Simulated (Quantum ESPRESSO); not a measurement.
# 2H-WSSe on 2H-MoSSe, AA' stacking: a series in the field along the normal, part 2 of 4

What law, if any, do the results for 2H-WSSe on 2H-MoSSe, AA' stacking follow against the field along the normal?

Quantum ESPRESSO 7.5; plane-wave DFT, PBE, GBRV ultrasoft pseudopotentials.

So far. Step 2 (Relaxing cell and ions of the reference):  The last row is no step: it is a fresh SCF in the final cell with a new plane-wave basis, +1 meV from the row before.

## (3) Self-consistent run, 0 V/Å

The self-consistent run of this member.

Level of this step: plane-wave DFT, PBE, GBRV ultrasoft pseudopotentials (Quantum ESPRESSO 7.5).

Input file m0.scf.in:

```
&control
  prefix = 'm0.scf'
  outdir = './out'
  pseudo_dir = './pseudo'
  calculation = 'scf'
  tprnfor = .true.
  tefield = .true.
  dipfield = .true.
/
&system
  ibrav = 0
  nat = 6
  ntyp = 4
  ecutwfc = 40
  ecutrho = 200
  occupations = 'smearing'
  smearing = 'fd'
  degauss = 0.002
  edir = 3
  emaxpos = 0.97
  eopreg = 0.04
  eamp = 0.0
  nbnd = 32
/
&electrons
  conv_thr = 1e-09
  mixing_beta = 0.4
  electron_maxstep = 120
  mixing_mode = 'plain'
/
ATOMIC_SPECIES
  Se  78.9710  se_pbe_v1.uspp.F.UPF
  Mo  95.9500  mo_pbe_v1.uspp.F.UPF
  S   32.0600  s_pbe_v1.4.uspp.F.UPF
  W   183.8400  w_pbe_v1.2.uspp.F.UPF
CELL_PARAMETERS angstrom
  3.21846537300000 0.00000000000000 0.00000000000000
  -1.60923268600000 2.78727277400000 0.00000000000000
  0.00000000000000 0.00000000000000 27.19788418700000
ATOMIC_POSITIONS crystal
  Se  0.333333333300 0.666666666700 0.323500495900
  Mo  0.000000000000 0.000000000000 0.386303022200
  S   0.333333333300 0.666666666700 0.442575603300
  Se  0.000000000000 0.000000000000 0.553578780000
  W   0.333333333300 0.666666666700 0.616831985800
  S   0.000000000000 0.000000000000 0.673628626900
K_POINTS automatic
  12 12 1 0 0 0
```

Launch:

```
> OMP_NUM_THREADS=1 mpirun -n 4 pw.x -nk 4 -in m0.scf.in > m0.scf.out
```

The log of the run:

```text
[banner, memory and clock lines left out]
Program PWSCF v.7.5 starts
[citation notice left out]

[...]
bravais-lattice index     =            0
     lattice parameter (alat)  =       6.0820  a.u.
     unit-cell volume          =    1646.4936 (a.u.)^3
     number of atoms/cell      =            6
     number of atomic types    =            4
     number of electrons       =        52.00
     number of Kohn-Sham states=           32
     kinetic-energy cutoff     =      40.0000  Ry
     charge density cutoff     =     200.0000  Ry
     scf convergence threshold =      1.0E-09
     mixing beta               =       0.4000
     number of iterations used =            8  plain     mixing
     Exchange-correlation= SLA  PW   PBE  PBE
                           (   1   4   3   4   0   0   0)

[...]
PseudoPot. # 1 for Se read from file:
     ./pseudo/se_pbe_v1.uspp.F.UPF
     Pseudo is Ultrasoft + core correction, Zval =  6.0
     Generated by new atomic code, or converted to UPF format
     Using radial grid of  877 points,  6 beta functions with:
                l(1) =   0
                l(2) =   0
                l(3) =   1
                l(4) =   1
                l(5) =   2
                l(6) =   2
     Q(r) pseudized with  8 coefficients,  rinner =    1.300   1.300   1.300
                                                       1.300   1.300

     PseudoPot. # 2 for Mo read from file:
     ./pseudo/mo_pbe_v1.uspp.F.UPF
     Pseudo is Ultrasoft + core correction, Zval = 14.0
     Generated by new atomic code, or converted to UPF format
     Using radial grid of  889 points,  6 beta functions with:
                l(1) =   0
                l(2) =   0
                l(3) =   1
                l(4) =   1
                l(5) =   2
                l(6) =   2
     Q(r) pseudized with  6 coefficients,  rinner =    1.000   1.000   1.000
                                                       1.000   1.000

     PseudoPot. # 3 for S  read from file:
     ./pseudo/s_pbe_v1.4.uspp.F.UPF
     Pseudo is Ultrasoft + core correction, Zval =  6.0
     Generated by new atomic code, or converted to UPF format
     Using radial grid of  907 points,  6 beta functions with:
                l(1) =   0
                l(2) =   0
                l(3) =   1
                l(4) =   1
                l(5) =   2
                l(6) =   2
     Q(r) pseudized with  8 coefficients,  rinner =    1.300   1.300   1.300
                                                       1.300   1.300

     PseudoPot. # 4 for W  read from file:
     ./pseudo/w_pbe_v1.2.uspp.F.UPF
     Pseudo is Ultrasoft + core correction, Zval = 14.0
     Generated by new atomic code, or converted to UPF format
     Using radial grid of  923 points,  8 beta functions with:
                l(1) =   0
                l(2) =   0
                l(3) =   0
                l(4) =   1
                l(5) =   1
                l(6) =   2
                l(7) =   2
                l(8) =   3
     Q(r) pseudized with  6 coefficients,  rinner =    1.350   1.350   1.350
                                                       1.350   1.350   1.350
                                                       1.350

     atomic species   valence    mass     pseudopotential
     Se                6.00    78.97100     Se( 1.00)
     Mo               14.00    95.95000     Mo( 1.00)
     S                 6.00    32.06000     S ( 1.00)
     W                14.00   183.84000     W ( 1.00)

     No symmetry found

[...]
number of k points=    74  Fermi-Dirac smearing, width (Ry)=  0.0020
[...]
Dense  grid:    78801 G-vectors     FFT dimensions: (  27,  27, 240)

     Smooth grid:    56379 G-vectors     FFT dimensions: (  25,  25, 216)

     Initial potential from superposition of free atoms

     starting charge      51.8984, renormalised to      52.0000

     negative rho (up, down):  6.796E-02 0.000E+00

     Adding external electric field

     Computed dipole along edir(3) :
        Dipole                0.5969 Ry au,          1.5171 Debye
        Dipole field          0.0046 Ry au,

        Potential amp.       -0.4495 Ry
        Total length         49.3407 bohr

     Starting wfcs are   42 randomized atomic wfcs

     per-process dynamical memory:   131.3 Mb

     Self-consistent Calculation

     iteration #  1     ecut=    40.00 Ry     beta= 0.40
     Davidson diagonalization with overlap
     ethr =  1.00E-02,  avg # of iterations =  2.2

     negative rho (up, down):  7.101E-02 0.000E+00

     Adding external electric field

     Computed dipole along edir(3) :
        Dipole              -19.2948 Ry au,        -49.0426 Debye
        Dipole field         -0.1473 Ry au,

        Potential amp.       14.5320 Ry
        Total length         49.3407 bohr

     total energy              =    -398.45580711 Ry
     estimated scf accuracy    <      56.67503865 Ry

     iteration #  2     ecut=    40.00 Ry     beta= 0.40
[...]
c_bands:  2 eigenvalues not converged
     c_bands:  1 eigenvalues not converged
     c_bands:  2 eigenvalues not converged
     c_bands:  2 eigenvalues not converged
     c_bands:  1 eigenvalues not converged
     c_bands:  3 eigenvalues not converged
     c_bands:  2 eigenvalues not converged
     c_bands:  1 eigenvalues not converged
     c_bands:  4 eigenvalues not converged
     c_bands:  1 eigenvalues not converged
     c_bands:  1 eigenvalues not converged
     c_bands:  1 eigenvalues not converged
[...]
negative rho (up, down):  6.770E-02 0.000E+00

[...]
Dipole                0.4176 Ry au,          1.0616 Debye
[...]
total energy              =    -362.38307030 Ry
     estimated scf accuracy    <    6808.84358899 Ry

     iteration #  3     ecut=    40.00 Ry     beta= 0.40
[...]
negative rho (up, down):  6.624E-02 0.000E+00

[...]
Dipole                0.7218 Ry au,          1.8347 Debye
[...]
total energy              =    -402.76452981 Ry
     estimated scf accuracy    <    2069.47140682 Ry

     iteration #  4     ecut=    40.00 Ry     beta= 0.40
[...]
negative rho (up, down):  6.782E-02 0.000E+00

[...]
Dipole                1.0853 Ry au,          2.7584 Debye
[...]
total energy              =    -432.79243403 Ry
     estimated scf accuracy    <     173.65189746 Ry

     iteration #  5     ecut=    40.00 Ry     beta= 0.40
[...]
negative rho (up, down):  6.804E-02 0.000E+00

[...]
Dipole                0.6927 Ry au,          1.7608 Debye
[...]
total energy              =    -434.06302213 Ry
     estimated scf accuracy    <       6.85980153 Ry

     iteration #  6     ecut=    40.00 Ry     beta= 0.40
[...]
negative rho (up, down):  6.802E-02 0.000E+00

[...]
Dipole                0.6611 Ry au,          1.6803 Debye
[...]
total energy              =    -434.18479027 Ry
     estimated scf accuracy    <       0.44545659 Ry

[...]
iteration # 23     ecut=    40.00 Ry     beta= 0.40
[...]
negative rho (up, down):  7.100E-02 0.000E+00

[...]
Dipole               -0.1260 Ry au,         -0.3203 Debye
[...]
total energy              =    -434.19342679 Ry
     estimated scf accuracy    <       0.00000013 Ry

     iteration # 24     ecut=    40.00 Ry     beta= 0.40
[...]
negative rho (up, down):  7.101E-02 0.000E+00

[...]
Dipole               -0.1261 Ry au,         -0.3206 Debye
[...]
total energy              =    -434.19342680 Ry
     estimated scf accuracy    <       0.00000003 Ry

     iteration # 25     ecut=    40.00 Ry     beta= 0.40
[...]
negative rho (up, down):  7.101E-02 0.000E+00

[...]
Dipole               -0.1261 Ry au,         -0.3206 Debye
[...]
total energy              =    -434.19342680 Ry
     estimated scf accuracy    <          5.6E-09 Ry

     iteration # 26     ecut=    40.00 Ry     beta= 0.40
[...]
negative rho (up, down):  7.101E-02 0.000E+00

[...]
Dipole               -0.1261 Ry au,         -0.3204 Debye
[...]
End of self-consistent calculation

          k = 0.0000 0.0000 0.0000 (  6979 PWs)   bands (ev):

   -71.5587 -59.2075 -35.8093 -35.6478 -35.6478 -33.3654 -33.1484 -33.1484
   -12.7151 -12.4275 -11.4330 -10.8918  -4.2470  -3.6450  -0.8359  -0.8359
    -0.7071  -0.1965  -0.1965   0.3845   0.4560   0.4560   1.2394   1.2394
     1.7623   2.4989   4.4669   4.4669   4.8255   4.8255   5.4216   5.4219

          k = 0.0000 0.0962 0.0000 (  6995 PWs)   bands (ev):

   -71.5578 -59.2054 -35.8059 -35.6680 -35.6524 -33.3608 -33.1711 -33.1536
   -12.6128 -12.3177 -11.3801 -10.8421  -4.1221  -3.5168  -1.1468  -0.8107
    -0.7581  -0.4964  -0.1134   0.1228   0.3195   0.5593   1.0841   1.1364
     1.7758   2.3845   4.3089   4.4592   4.5417   4.7720   5.2628   5.3258

[...]
the Fermi energy is     2.8709 ev

!    total energy              =    -434.19342680 Ry
     estimated scf accuracy    <          3.4E-10 Ry
     smearing contrib. (-TS)   =      -0.00000000 Ry
     internal energy E=F+TS    =    -434.19342680 Ry

     The total energy is F=E-TS. E is the sum of the following terms:
     one-electron contribution =   -3120.51014479 Ry
     hartree contribution      =    1565.89757218 Ry
     xc contribution           =    -137.07773671 Ry
     ewald contribution        =    1257.49676125 Ry
     electric field correction =       0.00012127 Ry

     convergence has been achieved in  26 iterations

     negative rho (up, down):  7.101E-02 0.000E+00

     Forces acting on atoms (cartesian axes, Ry/au):

     atom    1 type  1   force =     0.00000009    0.00000002   -0.00477368
     atom    2 type  2   force =     0.00000002    0.00000001   -0.00286271
     atom    3 type  3   force =     0.00000007    0.00000003    0.00031816
     atom    4 type  1   force =     0.00000008    0.00000006    0.00046102
     atom    5 type  4   force =    -0.00000036   -0.00000010    0.00241271
     atom    6 type  3   force =     0.00000010   -0.00000002    0.00444450

     Total force =     0.007541     Total SCF correction =     0.000101

[...]
```

It took 5.4 min on 4 MPI ranks of Arm Neoverse V1, shared host; peak memory 1.1 GiB; 21 min of CPU time.

Numbers from this step:

```
free energy                          : -5907.5025 eV
Fermi energy                         : 2.871 eV
dipole along the normal              : -0.06671 e·Å
valence top, on the run's zero       : 2.499 eV
conduction bottom, on the run's zero : 3.272 eV
gap by band count                    : 0.7729 eV
```

## (4) Potential by pp.x, 0 V/Å

plot_num = 11 writes the bare and Hartree potential, from which vacuum levels or, in a crystal, the mean potential are read.

Input file m0.pot.in:

```
&inputpp
  prefix = 'm0.scf'
  outdir = './out'
  filplot = 'm0.pot.dat'
  plot_num = 11
/
```

Launch:

```
> OMP_NUM_THREADS=1 mpirun -n 4 pp.x -in m0.pot.in > m0.pot.out
```

The log of the run:

```text
[banner, memory and clock lines left out]
Program POST-PROC v.7.5 starts

          URL

     ./out/m0.scf.save/

     IMPORTANT: XC functional enforced from input :
     Exchange-correlation= PBE
                           (   1   4   3   4   0   0   0)
     Any further DFT definition will be discarded
     Please, verify this is what you really want

     negative rho (up, down):  7.101E-02 0.000E+00

     Adding external electric field

     Computed dipole along edir(3) :
        Dipole               -0.1261 Ry au,         -0.3204 Debye
        Dipole field         -0.0010 Ry au,

        Potential amp.        0.0949 Ry
        Total length         49.3407 bohr

     Calling punch_plot, plot_num =  11

     Adding external electric field

     Computed dipole along edir(3) :
        Dipole               -0.1261 Ry au,         -0.3204 Debye
        Dipole field         -0.0010 Ry au,

        Potential amp.        0.0949 Ry
        Total length         49.3407 bohr

     Writing data to file  m0.pot.dat
     Message from routine chdens:
     namelist plot not found or invalid, exiting
```

Run time: 1.5 s. Hardware: 4 MPI ranks; peak memory 0.16 GiB.

Numbers from this step:

- slope of the potential above: 4.18e-5 eV/Å
- upper vacuum line continued to the top atoms, over the valence top: 5.704 eV
- slope of the potential below: -3.98e-5 eV/Å
- lower vacuum line continued to the bottom atoms, over the valence top: 4.358 eV
- vacuum level at the upper face over the valence top of the mesh: 5.704 eV
- vacuum level at the lower face over the valence top of the mesh: 4.359 eV

The potential energy, planar mean oscillates, so the rows of the table below give means over windows of 1 Å about each position, cut where the curve ends. Its maxima inside the range that stand out by 2 % of the span (Å: eV): 9.6: -5.71, 11.3: -6.86, 13.5: 4.04, 15.9: -5.31, 17.7: -6.44, 26.3: 5.70. Its minima: 8.8: -18.0, 10.5: -27.1, 12.0: -13.7, 15.1: -17.4, 16.8: -11.9, 18.2: -13.1.

Electrostatic potential energy of an electron, with the sawtooth; zero at the highest filled level of the SCF mesh. Potential energy, planar mean against z; means over each step:

```
z (Å)  potential energy, planar mean (eV)
    0                                4.45
    1                                4.36
    2                                4.36
    3                                4.36
    4                                4.36
    5                                4.36
    6                                4.34
    7                                3.98
    8                               -2.57
    9                               -13.9
   10                               -14.9
   11                               -15.6
   12                               -11.0
   13                                1.39
   14                                1.44
   15                               -13.7
   16                               -7.61
   17                               -10.3
   18                               -9.93
   19                               -1.60
   20                                5.33
   21                                5.69
   22                                5.70
   23                                5.70
   24                                5.70
   25                                5.70
   26                                5.69
   27                                5.20
```

[end of part 2 of 4]

[Logs are printed without paths, hosts, clocks, repeated set-up lines and the standing remarks that a program may print on its own settings, such as how far it seeks lower states.]

[Hosts, paths, dates, database ids (printed as entryN), source tags and the programs' standing remarks are cut or masked in the printed files.]

[Maps of the electrostatic potential energy from the unnamed code leave out the sawtooth potential of an applied field or a dipole correction, so their vacuum need not be flat; planar profiles and work functions include it.]
